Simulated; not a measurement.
# Se on Ni(100): change of the work function

How does Se on the hollow site change the work function of Ni(100) as the layer fills?

Method: plane-wave DFT, PBE-D3(BJ), built-in PAW.

## (1) The starting structure

The cell holds 4 atoms: 4 Ni. Cell: a = 2.489 Å, b = 2.489 Å, c = 23.280 Å, α = 90.0°, β = 90.0°, γ = 90.0°. Vacuum lies along c.

## (2) The clean slab

The bare slab comes first, as the zero from which every change is counted. The two lowest layers are held at bulk places and the upper ones relax. The dipole correction removes the false field that a one-sided slab makes across the periodic vacuum, so each face gets a flat vacuum level of its own.

File input.yaml:

```yaml
crystal:
  lattice:
    - [2.4890158698, 0.0, 0.0]
    - [0.0, 2.4890158698, 0.0]
    - [0.0, 0.0, 23.28]
  atoms:
    - { symbol: Ni, position: [0.5, 0.5, 0.3865979381], spin: 0.7 }
    - { symbol: Ni, position: [0.0, 0.0, 0.4621993127], spin: 0.7 }
    - { symbol: Ni, position: [0.5, 0.5, 0.5378006873], spin: 0.7 }
    - { symbol: Ni, position: [0.0, 0.0, 0.6134020619], spin: 0.7 }
magnetization:
  spin_polarized: true
kpoints:
  mp_grid: { grid: [12, 12, 1] }
hamiltonian:
  xc: pbe
  dispersion: d3bj
scf:
  occupations: { method: fermi_dirac, width: 0.1 }
  convergence: { dr2_threshold: 1.0e-08 }
efield:
  axis: 3
  dipole_correction: true
  ramp_position: 0.97
  ramp_width: 0.06
relax:
  f_tol: 0.02
  max_steps: 60
  constraints: [{ sites: [0, 1] }]
output:
  write_potential: true
  write_density: true
  volumetric_format: npy
```

On the command line:

```
dft run input.yaml --threads 4 --pin off --max-ram 12288MiB --backend cpu --events-out ev --progress --plain --runs-dir out
```

Numbers of over 12 decimals in the logs are rounded to 6 here.

The log of the run:

```text
Engine: dft, aarch64-unknown-linux-gnu
Pseudopotentials: kind: paw
Pseudopotential: Ni, paw, valence charge 18, recommended cutoff 420 eV (normal), Ni.paw
Functional definition: PBE
  parameter kappa = 0.804
  parameter beta = 0.066725
  exchange = pbe_x(kappa = kappa, mu = beta*pi^2/3)
  correlation = pbe_c(beta = beta)
Crystal: 4 atoms, lattice volume = 144.224 Å³
Basis set: ecut = 420 eV, 2797 PW (Γ), exchange–correlation on 36×36×320 points (8 copies of the dense FFT grid, shifted against one another)
Bands: 45, of which v1, the nominal top of the filled ones, is band 36 counted from 1 (35 counted from 0)
Symmetry: 8 space group operations
k-points: 28 of 144
Non-local potential: Ni, projectors of the file, l = 0: 3, l = 1: 2, l = 2: 3, l = 3: 1
PAW form: soft (Blöchl's): semilocal exchange-correlation on the pseudo side does not see the compensation charge
PAW one-centre angular grid: Ni, 590 points (default); XC on 64 Gauss nodes
Initial density: superposition of atomic densities (neutral atoms: chi_scale 0, normalization atom)
Starting moments: Σ|m| = 2.8 μB on 4 of 4 sites
Initial wavefunctions: pseudopotential atomic-orbital guess
Functional: x = pbe(κ = 0.804, μ = 0.219515), c = pbe(β = 0.066725)
SCF iter   1: F=—  HF=-23354.575403 eV  |F-HF|=—  |Δ(HF+E_count)|=         —  Δρ=2.27e-2 (↑1.48e-2 ↓2.27e-2)  dr2=3.71e0  dr2_m=2.44e-1  M=2.982 μB ∫|m|=3.119 μB  β_m=1.00  ethr=3.10e-3  p=-0.000 e·Å  D=-6.64e-14 V/Å  ΔV_dip=0.00 eV  dr2_dipole=1.59e-8  V_vac-E_F(+/−)=7.12/7.12 eV  ⟨swp⟩=12.1  Hψ=13190  notcnv=0  defer=20
Mixer restart at iter 1: flushing history
efield: sawtooth ramp at fractional position 0.9700 (set: `efield.ramp_position`, or a place that a band, a saddle search or an elastic batch's reference lends), width 0.0600; the density the first Hamiltonian is built on has a dipole p = -0.000 e·Å; the dipole correction subtracts the counter field D = -6.64e-14 V/Å, which shifts the + side's vacuum level by +0.00 eV against the − side's; the planar-averaged density in the ramp window peaks in size at 2.1e-5 e/Å³
preconditioner: auto → LDOS  [metal: Δε(μ)=0.011 eV  Ē_g=6.947 eV  σ=0.100 eV  W_gap=0.03  n_scr=18 (ndim 8)  ℏωp=19.6 eV  f_vac=0.627  D(μ)=8.52/eV (n_scr^D=84)]
spin=Collinear: LDOS preconditioning applied to the charge; magnetization (m = ρ↑ − ρ↓) channel mixes plain (no charge-response kernel on spin).
SCF iter   2: F=—  HF=-23355.267621 eV  |F-HF|=—  |Δ(HF+E_count)|=   6.92e-1  Δρ=1.21e-2 (↑1.21e-2 ↓9.33e-3)  dr2=7.32e-1  dr2_m=5.55e-3  M=2.942 μB ∫|m|=3.205 μB  β_m=0.33  ethr=3.10e-3  p=-0.000 e·Å  D=-5.03e-4 V/Å  ΔV_dip=0.01 eV  dr2_dipole=3.44e-4  V_vac-E_F(+/−)=6.25/6.24 eV  ⟨swp⟩=2.6  Hψ=4391  notcnv=0  defer=71
density mixer auto → msr1: a metal under ldos (density of states about μ 3.98 of a free-electron gas's, 18 screened modes)
SCF iter   3: F=—  HF=-23356.853737 eV  |F-HF|=—  |Δ(HF+E_count)|=    1.59e0  Δρ=4.88e-3 (↑4.88e-3 ↓4.71e-3)  dr2=1.34e-1  dr2_m=2.77e-3  M=2.939 μB ∫|m|=3.247 μB  β_m=0.46  ethr=1.02e-3  p=0.000 e·Å  D=3.79e-5 V/Å  ΔV_dip=-0.00 eV  dr2_dipole=3.40e-4  V_vac-E_F(+/−)=5.73/5.73 eV  ⟨swp⟩=3.0  Hψ=4152  notcnv=0  defer=71
SCF iter   4: F=—  HF=-23358.156137 eV  |F-HF|=—  |Δ(HF+E_count)|=         —  Δρ=5.23e-3 (↑4.55e-3 ↓5.23e-3)  dr2=8.94e-2  dr2_m=2.31e-3  M=2.908 μB ∫|m|=3.268 μB  β_m=0.46  ethr=1.86e-4  p=0.000 e·Å  D=3.25e-4 V/Å  ΔV_dip=-0.01 eV  dr2_dipole=2.72e-4  V_vac-E_F(+/−)=5.25/5.26 eV  ⟨swp⟩=3.1  Hψ=4802  notcnv=0  defer=73
SCF iter   5: F=—  HF=-23358.461534 eV  |F-HF|=—  |Δ(HF+E_count)|=   3.05e-1  Δρ=4.07e-3 (↑1.37e-3 ↓4.07e-3)  dr2=2.79e-2  dr2_m=4.11e-3  M=2.834 μB ∫|m|=3.203 μB  β_m=0.73  ethr=1.24e-4  p=0.000 e·Å  D=4.54e-4 V/Å  ΔV_dip=-0.01 eV  dr2_dipole=8.32e-6  V_vac-E_F(+/−)=5.09/5.10 eV  ⟨swp⟩=2.2  Hψ=4058  notcnv=0  defer=82
SCF iter   6: F=—  HF=-23358.544025 eV  |F-HF|=—  |Δ(HF+E_count)|=   8.25e-2  Δρ=3.24e-3 (↑1.11e-3 ↓3.24e-3)  dr2=1.63e-2  dr2_m=1.92e-3  M=2.757 μB ∫|m|=3.129 μB  β_m=0.87  ethr=3.88e-5  p=0.000 e·Å  D=5.28e-6 V/Å  ΔV_dip=-0.00 eV  dr2_dipole=5.76e-6  V_vac-E_F(+/−)=4.96/4.96 eV  ⟨swp⟩=2.1  Hψ=4145  notcnv=0  defer=90
SCF iter   7: F=—  HF=-23358.544270 eV  |F-HF|=—  |Δ(HF+E_count)|=   2.45e-4  Δρ=1.82e-3 (↑1.56e-3 ↓1.82e-3)  dr2=9.87e-3  dr2_m=8.37e-5  M=2.755 μB ∫|m|=3.127 μB  β_m=0.66  ethr=2.26e-5  p=0.000 e·Å  D=3.27e-4 V/Å  ΔV_dip=-0.01 eV  dr2_dipole=7.54e-5  V_vac-E_F(+/−)=4.88/4.89 eV  ⟨swp⟩=2.4  Hψ=4725  notcnv=0  defer=98
SCF iter   8: F=—  HF=-23358.542066 eV  |F-HF|=—  |Δ(HF+E_count)|=   2.20e-3  Δρ=2.55e-4 (↑1.49e-4 ↓2.55e-4)  dr2=1.70e-4  dr2_m=2.56e-5  M=2.755 μB ∫|m|=3.126 μB  β_m=0.74  ethr=1.37e-5  p=-0.000 e·Å  D=-1.23e-5 V/Å  ΔV_dip=0.00 eV  dr2_dipole=2.02e-6  V_vac-E_F(+/−)=4.91/4.91 eV  ⟨swp⟩=2.0  Hψ=3863  notcnv=0  defer=95
SCF iter   9: F=—  HF=-23358.542104 eV  |F-HF|=—  |Δ(HF+E_count)|=   3.76e-5  Δρ=2.28e-4 (↑1.75e-4 ↓2.28e-4)  dr2=8.95e-5  dr2_m=2.42e-5  M=2.752 μB ∫|m|=3.123 μB  β_m=0.72  ethr=2.35e-7  p=0.000 e·Å  D=1.30e-4 V/Å  ΔV_dip=-0.00 eV  dr2_dipole=5.69e-6  V_vac-E_F(+/−)=4.89/4.89 eV  ⟨swp⟩=3.1  Hψ=5271  notcnv=0  defer=95
SCF iter  10: F=—  HF=-23358.542093 eV  |F-HF|=—  |Δ(HF+E_count)|=   1.09e-5  Δρ=1.36e-4 (↑1.03e-4 ↓1.36e-4)  dr2=4.25e-5  dr2_m=4.06e-6  M=2.751 μB ∫|m|=3.123 μB  β_m=0.67  ethr=1.24e-7  p=-0.000 e·Å  D=-5.54e-5 V/Å  ΔV_dip=0.00 eV  dr2_dipole=1.87e-7  V_vac-E_F(+/−)=4.88/4.88 eV  ⟨swp⟩=2.4  Hψ=4528  notcnv=0  defer=95
SCF iter  11: F=—  HF=-23358.542084 eV  |F-HF|=—  |Δ(HF+E_count)|=   9.06e-6  Δρ=4.36e-5 (↑3.22e-5 ↓4.36e-5)  dr2=6.02e-6  dr2_m=2.16e-7  M=2.751 μB ∫|m|=3.123 μB  β_m=0.74  ethr=5.90e-8  p=-0.000 e·Å  D=-1.22e-5 V/Å  ΔV_dip=0.00 eV  dr2_dipole=2.13e-7  V_vac-E_F(+/−)=4.88/4.88 eV  ⟨swp⟩=2.1  Hψ=3389  notcnv=0  defer=95
SCF iter  12: F=—  HF=-23358.542084 eV  |F-HF|=—  |Δ(HF+E_count)|=   8.11e-7  Δρ=7.83e-6 (↑5.13e-6 ↓7.83e-6)  dr2=2.13e-7  dr2_m=3.28e-8  M=2.751 μB ∫|m|=3.123 μB  β_m=0.71  ethr=8.36e-9  p=-0.000 e·Å  D=-6.07e-7 V/Å  ΔV_dip=0.00 eV  dr2_dipole=4.93e-9  V_vac-E_F(+/−)=4.88/4.88 eV  ⟨swp⟩=2.5  Hψ=4576  notcnv=0  defer=95
SCF iter  13: F=—  HF=-23358.542085 eV  |F-HF|=—  |Δ(HF+E_count)|=   2.53e-7  Δρ=4.72e-6 (↑3.25e-6 ↓4.72e-6)  dr2=1.06e-8  dr2_m=1.72e-8  M=2.751 μB ∫|m|=3.123 μB  β_m=0.85  ethr=2.96e-10  p=-0.000 e·Å  D=-1.92e-7 V/Å  ΔV_dip=0.00 eV  dr2_dipole=6.69e-11  V_vac-E_F(+/−)=4.88/4.88 eV  ⟨swp⟩=2.6  Hψ=4081  notcnv=0  defer=95
[...]
SCF iter   4: F=—  HF=-23358.558120 eV  |F-HF|=—  |Δ(HF+E_count)|=   4.43e-4  Δρ=6.52e-4 (↑6.52e-4 ↓3.15e-4)  dr2=4.64e-4  dr2_m=2.37e-4  M=2.738 μB ∫|m|=3.106 μB  β_m=0.49  ethr=3.06e-6  p=0.001 e·Å  D=1.29e-3 V/Å  ΔV_dip=-0.03 eV  dr2_dipole=6.66e-5  V_vac-E_F(+/−)=4.85/4.88 eV  ⟨swp⟩=2.1  Hψ=3379  notcnv=0  defer=94
SCF iter   5: F=—  HF=-23358.558092 eV  |F-HF|=—  |Δ(HF+E_count)|=   2.80e-5  Δρ=3.50e-4 (↑1.31e-4 ↓3.50e-4)  dr2=1.47e-4  dr2_m=7.08e-5  M=2.738 μB ∫|m|=3.105 μB  β_m=0.62  ethr=6.44e-7  p=0.000 e·Å  D=5.00e-4 V/Å  ΔV_dip=-0.01 eV  dr2_dipole=3.87e-5  V_vac-E_F(+/−)=4.87/4.88 eV  ⟨swp⟩=2.0  Hψ=3623  notcnv=0  defer=94
SCF iter   6: F=—  HF=-23358.558118 eV  |F-HF|=—  |Δ(HF+E_count)|=   2.54e-5  Δρ=1.48e-4 (↑1.21e-4 ↓1.48e-4)  dr2=5.02e-5  dr2_m=5.58e-6  M=2.737 μB ∫|m|=3.104 μB  β_m=0.59  ethr=2.04e-7  p=0.000 e·Å  D=3.44e-4 V/Å  ΔV_dip=-0.01 eV  dr2_dipole=2.42e-6  V_vac-E_F(+/−)=4.87/4.88 eV  ⟨swp⟩=2.0  Hψ=3733  notcnv=0  defer=94
SCF iter   7: F=—  HF=-23358.558108 eV  |F-HF|=—  |Δ(HF+E_count)|=   9.10e-6  Δρ=5.40e-5 (↑5.40e-5 ↓4.26e-5)  dr2=6.96e-6  dr2_m=4.56e-7  M=2.737 μB ∫|m|=3.104 μB  β_m=0.51  ethr=6.98e-8  p=0.000 e·Å  D=1.13e-4 V/Å  ΔV_dip=-0.00 eV  dr2_dipole=1.28e-7  V_vac-E_F(+/−)=4.88/4.88 eV  ⟨swp⟩=2.6  Hψ=4546  notcnv=0  defer=94
SCF iter   8: F=—  HF=-23358.558107 eV  |F-HF|=—  |Δ(HF+E_count)|=   1.59e-6  Δρ=2.87e-5 (↑1.07e-5 ↓2.87e-5)  dr2=1.23e-6  dr2_m=1.72e-7  M=2.737 μB ∫|m|=3.104 μB  β_m=0.45  ethr=9.67e-9  p=0.000 e·Å  D=6.64e-5 V/Å  ΔV_dip=-0.00 eV  dr2_dipole=3.87e-8  V_vac-E_F(+/−)=4.88/4.88 eV  ⟨swp⟩=2.7  Hψ=4386  notcnv=0  defer=94
SCF iter   9: F=—  HF=-23358.558107 eV  |F-HF|=—  |Δ(HF+E_count)|=   9.94e-8  Δρ=9.33e-6 (↑5.11e-6 ↓9.33e-6)  dr2=8.85e-8  dr2_m=6.16e-8  M=2.737 μB ∫|m|=3.104 μB  β_m=0.67  ethr=1.70e-9  p=0.000 e·Å  D=6.04e-5 V/Å  ΔV_dip=-0.00 eV  dr2_dipole=1.06e-8  V_vac-E_F(+/−)=4.88/4.88 eV  ⟨swp⟩=2.0  Hψ=3517  notcnv=0  defer=94
SCF iter  10: F=—  HF=-23358.558107 eV  |F-HF|=—  |Δ(HF+E_count)|=   2.77e-7  Δρ=5.21e-6 (↑1.83e-6 ↓5.21e-6)  dr2=4.37e-8  dr2_m=1.03e-8  M=2.737 μB ∫|m|=3.104 μB  β_m=0.74  ethr=1.23e-10  p=0.000 e·Å  D=4.58e-5 V/Å  ΔV_dip=-0.00 eV  dr2_dipole=5.28e-9  V_vac-E_F(+/−)=4.88/4.88 eV  ⟨swp⟩=2.0  Hψ=3686  notcnv=0  defer=94
SCF iter  11: F=—  HF=-23358.558107 eV  |F-HF|=—  |Δ(HF+E_count)|=   4.85e-8  Δρ=1.37e-6 (↑5.92e-7 ↓1.37e-6)  dr2=4.29e-9  dr2_m=9.26e-10  M=2.737 μB ∫|m|=3.104 μB  β_m=0.66  ethr=6.08e-11  p=0.000 e·Å  D=4.30e-5 V/Å  ΔV_dip=-0.00 eV  dr2_dipole=2.19e-10  V_vac-E_F(+/−)=4.88/4.88 eV  ⟨swp⟩=2.2  Hψ=3519  notcnv=0  defer=94
SCF iter  12: F=—  HF=-23358.558107 eV  |F-HF|=—  |Δ(HF+E_count)|=   7.21e-9  Δρ=6.96e-7 (↑6.57e-7 ↓6.96e-7)  dr2=1.70e-9  dr2_m=8.25e-11  M=2.737 μB ∫|m|=3.104 μB  β_m=0.58  ethr=5.95e-12  p=0.000 e·Å  D=4.06e-5 V/Å  ΔV_dip=-0.00 eV  dr2_dipole=2.43e-12  V_vac-E_F(+/−)=4.88/4.88 eV  ⟨swp⟩=2.5  Hψ=4245  notcnv=0  defer=94
SCF iter  13: F=—  HF=-23358.558107 eV  |F-HF|=—  |Δ(HF+E_count)|=   1.92e-9  Δρ=1.63e-6 (↑3.30e-7 ↓1.63e-6)  dr2=1.39e-8  dr2_m=5.81e-10  M=2.737 μB ∫|m|=3.104 μB  β_m=0.54  ethr=2.36e-12  p=0.000 e·Å  D=4.07e-5 V/Å  ΔV_dip=-0.00 eV  dr2_dipole=3.14e-9  V_vac-E_F(+/−)=4.88/4.88 eV  ⟨swp⟩=2.1  Hψ=3692  notcnv=0  defer=94
SCF iter  14: F=-23358.558107 eV  HF=-23358.558107 eV  |F-HF|=3.31e-9  |Δ(HF+E_count)|=  7.49e-10  Δρ=8.58e-7 (↑1.58e-7 ↓8.58e-7)  dr2=3.19e-9  dr2_m=1.72e-10  M=2.737 μB ∫|m|=3.104 μB  ethr=2.36e-12  p=0.000 e·Å  D=4.08e-5 V/Å  ΔV_dip=-0.00 eV  dr2_dipole=5.85e-10  V_vac-E_F(+/−)=4.88/4.88 eV  ⟨swp⟩=6.1  Hψ=13788  notcnv=0
SCF 3 converged in 14 iterations: F = -23358.558107 eV  dr2 = 3.19e-9
  greatest PAW one-centre occupation: 1.001 electrons in one spin orbital (limit 2), on the Ni atom at site 3 (counted from 0), in its partial waves of l = 1
relax step   3: F+E_penalty+E_count = -23358.55810707 eV  Δ(F+E_penalty+E_count) = -5.965e-3 eV  max|allowed force component| = 1.567e-2 eV/Å  Δτ_max = 0.0531 Å  (14 SCF iters, accepted)
NSCF: frozen V_eff on 28 k-points
the band table was solved once a step of the walk had ended and its energy, with any forces and stress, was formed, with the checks that follow a solve (14158 applications of the Hamiltonian). They found nothing against the state; the energy, forces and stress were not computed again (output.eigenvalues in the input reference)
WARN: The output density's exchange-correlation potential varies sharply where the density is thin. Do not read a vacuum level from v_tot or v_xc, or from such a field of the output density. On a cell that repeats whose density bears no net charge and no dipole along the vacuum's axis use v_es (v_loc + v_h of the components); under efield.dipole_correction with no amplitude use v_es + v_field, which holds any externa [...]
SCF converged after 14 iterations
Magnetization: 2.7370 μB (37.3685 up, 34.6315 down)
Absolute magnetization: 3.1067 μB (∫|ρ↑−ρ↓|, with the PAW one-centre terms)
Spin contamination: 0.0382 ħ² per cell (⟨S²⟩ above its minimum at these occupations)
Per-site moments (μB) at R_I (Å): [(0.759798, 1.026719), (0.689973, 1.023172), (0.693235, 1.004408), (0.753729, 1.004408)]
Free energy (F): -23358.558107 eV
Harris-Foulkes:  -23358.558107 eV  (|F-HF|=3.31e-9)
Internal energy: -23358.319125 eV  (E = F + TS)
E sigma→0 (E₀):  -23358.438616 eV
Entropy (-TS):   -0.238982 eV (-59.746 meV/atom)
Fermi energy:    2.140119 eV
Dipole field:    D = 0.000002 V/Å  (p = 0.000002 e·Å, saw-weighted, corrected)
Work function:   Φ+ = 4.8815 eV   Φ− = 4.8816 eV
Levels:          The Fermi level and band energies are counted from a zero that moves with the ramp; work functions are not
--- Per-component energies (eV) ---
  E_band       = -2277.785553
  E_kinetic    = 1126.376782
  E_local      = -161429.352568  (includes V_loc(G=0)·N_el)
  E_nonlocal   = 2550.489824
  E_hartree    = 79009.837324
  E_xc         = -335.615355
  E_vxc        = -432.445234  (∫ρ·V_xc dr)
  E_paw        = -6525.289400  (= ΣΔE_a)
  E_vpaw       = -2112.534742  (= ΣTr[D̂ρ^β])
  E_aug_tail   = 0.002163  (compensation charges beyond the density's cutoff)
  E_efield     = 0.000000  (sawtooth field / dipole correction)
  E_vefield    = 0.000004  (∫n·V_field dr)
  E_ewald      = 62246.542309
  E_disp       = -1.310205  (pairwise vdW)
  E_smearing   = -0.238982  (= −TS)
  E_closure    = 0.000000  (closes the sum)
  Σ components = -23358.558107   (vs F -23358.558107, Δ=0.00e0)
--- Forces (eV/Å), atoms counted from 1 ---
  atom   1  Ni     0.00000000     0.00000000     0.39639600
  atom   2  Ni    -0.00000000     0.00000000    -0.39844800
  atom   3  Ni     0.00000000     0.00000000    -0.01360285
  atom   4  Ni    -0.00000000     0.00000000     0.01567372
  max |Σ_I F_I| component: 1.89e-5 eV/Å
--- Band table (eV; the first three rows and the last of 56) ---
  k-point 0 ↑: bands = [... 32 lower, 1.1692, 1.2073, 1.2073, 1.4613, 1.5684, 1.5933, 1.5933, 2.2799, ... 5 higher]
  k-point 1 ↑: bands = [... 32 lower, 0.9686, 1.0055, 1.3133, 1.3606, 1.3929, 1.5323, 1.6179, 2.6487, ... 5 higher]
  k-point 2 ↑: bands = [... 32 lower, 0.8565, 0.8780, 1.2747, 1.3041, 1.4497, 1.5231, 1.6164, 3.3832, ... 5 higher]
  k-point 27 ↓: bands = [... 32 lower, 2.4655, 2.5356, 2.7814, 2.8228, 5.5885, 5.5885, 8.1178, 8.1178, ... 5 higher]
--- Relaxed structure (3 steps of the walk, 3 accepted, 0 SCFs on fresh bases) ---
  F+E_penalty+E_count = -23358.55810707 eV   max|allowed force component| = 1.567e-2 eV/Å
  atoms:
    - { symbol: Ni, position: [0.5, 0.5, 0.386598] }
    - { symbol: Ni, position: [0.0, 0.0, 0.4621993127] }
    - { symbol: Ni, position: [0.5, 0.5, 0.537277] }
    - { symbol: Ni, position: [0, 0.0, 0.609556] }
```

It took 53 s on 4 threads of Arm Neoverse V1, shared host; peak memory 0.59 GiB.

The steps of the relaxation:

```csv
step,energy less that of the first step (eV),largest force component (eV/Å)
1,0.0000,0.3991
2,-0.0101,0.2520
3,-0.0160,0.0157
```

Forces are held to the 8 operations that the run works with; a distortion that breaks them can't arise in this run.

The atoms that moved most (Å):

```csv
atom,dx,dy,dz,length
Ni4,0.000,0.000,-0.090,0.090
Ni3,0.000,0.000,-0.012,0.012
```

Final coordinates:

```xyz
4
Lattice="2.4890 0.0000 0.0000 0.0000 2.4890 0.0000 0.0000 0.0000 23.2800" Properties=species:S:1:pos:R:3
Ni    1.2445    1.2445    9.0000
Ni    0.0000    0.0000   10.7600
Ni    1.2445    1.2445   12.5078
Ni    0.0000    0.0000   14.1905
```

This step gave:

```
energy at zero smearing   : -23358.4386 eV
total moment              : 2.737 μB
site moments              : 0.7598, 0.6900, 0.6932, 0.7537 μB
work function, upper face : 4.881 eV
dipole along the normal   : 1.93e-6 e·Å
```

Running mean over 1.76 Å of the planar mean; the ramp of the sawtooth is left out. Electron's electrostatic potential energy less the Fermi level against z:

```csv
z (Å),electron's electrostatic potential energy less the Fermi level (eV)
3.0,4.88
3.5,4.88
4.0,4.88
4.5,4.88
5.0,4.88
5.5,4.87
6.0,4.84
6.5,4.74
7.0,4.38
7.5,2.92
8.0,-1.70
8.5,-7.37
9.0,-9.86
9.5,-10.2
10.0,-10.3
10.5,-10.3
11.0,-10.4
11.5,-10.5
12.0,-10.5
12.5,-10.6
13.0,-11.0
13.5,-11.1
14.0,-10.4
14.5,-8.84
15.0,-4.06
15.5,1.55
16.0,4.07
16.5,4.65
17.0,4.82
17.5,4.86
18.0,4.88
18.5,4.88
19.0,4.88
19.5,4.88
20.0,4.88
```

Site moment by atom:

```csv
atom,site moment (μB)
Ni1,0.760
Ni2,0.690
Ni3,0.693
Ni4,0.754
```

The relaxation took 3 steps and lowered the energy by 0.016 eV; the largest force on the free atoms ends at 0.016 eV/Å.

The work function of the upper face is 4.88 eV.

(Part 1 of 5 ends here.)

[Logs are printed without paths, hosts, clocks, repeated set-up lines and the standing remarks that a program may print on its own settings, such as how far it seeks lower states.]

[Hosts, paths, dates, database ids (printed as entryN), source tags and the programs' standing remarks are cut or masked in the printed files.]

[Maps of the electrostatic potential energy from the program leave out the sawtooth potential of an applied field or a dipole correction, so their vacuum need not be flat; planar profiles and work functions include it.]
